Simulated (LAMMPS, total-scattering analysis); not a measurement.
# Isotope substitution on Cu in Zr313Cu187

Two samples of Zr313Cu187 (Cu 37.4, Zr 62.6 atom %; 300 K, zero pressure; ρ₀ = 0.0512 Å⁻³) differ only in the isotope of Cu: 65Cu (b = 10.204 fm) and 63Cu (b = 6.477 fm). Other lengths: Zr 7.16 fm. The data are simulated by classical molecular dynamics (LAMMPS) with the Finnis-Sinclair Cu-Zr potential (Mendelev, file CuZr_mm.eam.fs of the LAMMPS distribution). The average runs over 8.0 ps of 500 atoms. It is rigid on the time of the run, a glass quenched from the melt; how it was made: 500 atoms placed at random at 6.52 g/cm^3, melted at 2870 K for 8 ps, cooled at 100 K/ps. The partials come from the cell's reciprocal vectors below 4 Å⁻¹ and from g(r) above; absorption, incoherent and inelastic scattering are left out. F(Q) = Σ ci cj bi bj (Sij − 1), in barn per steradian and atom:

| Q (Å⁻¹) | 65Cu | 63Cu | difference |
| --- | --- | --- | --- |
| 0.6 | -0.600 | -0.455 | -0.144 |
| 0.9 | -0.645 | -0.464 | -0.181 |
| 1.2 | -0.638 | -0.465 | -0.174 |
| 1.5 | -0.605 | -0.463 | -0.142 |
| 1.8 | -0.631 | -0.459 | -0.172 |
| 2.1 | -0.594 | -0.363 | -0.232 |
| 2.4 | 0.354 | 0.406 | -0.052 |
| 2.7 | 1.103 | 0.735 | 0.368 |
| 3.0 | 0.107 | 0.002 | 0.105 |
| 3.3 | -0.168 | -0.192 | 0.025 |
| 3.6 | -0.327 | -0.240 | -0.087 |
| 3.9 | -0.342 | -0.202 | -0.140 |
| 4.2 | -0.111 | -0.011 | -0.100 |
| 4.5 | 0.198 | 0.167 | 0.031 |
| 4.8 | 0.256 | 0.161 | 0.095 |
| 5.1 | 0.070 | 0.023 | 0.046 |
| 5.4 | -0.038 | -0.054 | 0.016 |
| 5.7 | -0.052 | -0.059 | 0.007 |
| 6.0 | -0.093 | -0.052 | -0.041 |
| 6.3 | -0.074 | -0.018 | -0.056 |
| 6.6 | 0.025 | 0.034 | -0.009 |
| 6.9 | 0.058 | 0.036 | 0.022 |
| 7.2 | 0.034 | 0.011 | 0.023 |
| 7.5 | 0.022 | 0.004 | 0.019 |
| 7.8 | 0.010 | -0.001 | 0.011 |
| 8.1 | -0.027 | -0.015 | -0.012 |
| 8.4 | -0.041 | -0.017 | -0.024 |
| 8.7 | -0.018 | -0.006 | -0.012 |
| 9.0 | 0.012 | 0.007 | 0.004 |
| 9.3 | 0.024 | 0.013 | 0.012 |
| 9.6 | 0.009 | 0.003 | 0.006 |
| 9.9 | 0.006 | 0.003 | 0.003 |
| 10.2 | 0.008 | 0.005 | 0.003 |
| 10.5 | -0.015 | -0.008 | -0.007 |
| 10.8 | -0.021 | -0.012 | -0.009 |

The first difference in real space, ΔG(r), in barn (from the pair functions, so without the broadening of a finite Q range):

| r (Å) | first difference G(r) |
| --- | --- |
| 1.94 | -0.211 |
| 2.02 | -0.211 |
| 2.10 | -0.211 |
| 2.18 | -0.207 |
| 2.26 | -0.191 |
| 2.34 | -0.133 |
| 2.42 | -0.040 |
| 2.50 | 0.067 |
| 2.58 | 0.200 |
| 2.66 | 0.399 |
| 2.74 | 0.523 |
| 2.82 | 0.551 |
| 2.90 | 0.449 |
| 2.98 | 0.279 |
| 3.06 | 0.140 |
| 3.14 | 0.017 |
| 3.22 | -0.052 |
| 3.30 | -0.105 |
| 3.38 | -0.128 |
| 3.46 | -0.143 |
| 3.54 | -0.153 |
| 3.62 | -0.149 |
| 3.70 | -0.136 |
| 3.78 | -0.142 |
| 3.86 | -0.136 |
| 3.94 | -0.120 |
| 4.02 | -0.102 |
| 4.10 | -0.080 |
| 4.18 | -0.053 |
| 4.26 | -0.014 |
| 4.34 | -0.012 |
| 4.42 | 0.012 |
| 4.50 | 0.034 |
| 4.58 | 0.040 |
| 4.66 | 0.036 |
| 4.74 | 0.046 |
| 4.82 | 0.053 |
| 4.90 | 0.053 |
| 4.98 | 0.049 |
| 5.06 | 0.050 |
| 5.14 | 0.046 |

**Question.** Which pairs survive in the difference, and what is the first shell of Cu?

Pairs without Cu cancel. ΔG(r) = Σ W [g(r) − 1] with W = 2 c(Cu) c(j) b(j) Δb, and c(Cu)² (b₁² − b₂²) for Cu–Cu: Cu–Cu 0.0870, Cu–Zr 0.1250 barn. At small r, ΔG → −ΣW = -0.212; in this finite cell the Cu–Cu term carries (N − 1)/N with N = 187 atoms of Cu, which gives -0.211.

The first feature holds Cu–Cu (2.59 Å, 2.7 neighbours by the coordinates) and Cu–Zr (2.81 Å, 8.0 neighbours by the coordinates) together, so its area gives only their weighted sum.

Shells of Cu from the coordinates: Cu–Cu at 2.59 Å, 2.7 neighbours to 3.42 Å; Cu–Zr at 2.81 Å, 8.0 neighbours to 3.72 Å (first peaks with a usable minimum only).

Cost of the run (LAMMPS, dynamics of 24444 steps in all, Zr313Cu187, 500 atoms): 46 s of wall time on 1 thread of Arm Neoverse V1, shared host.
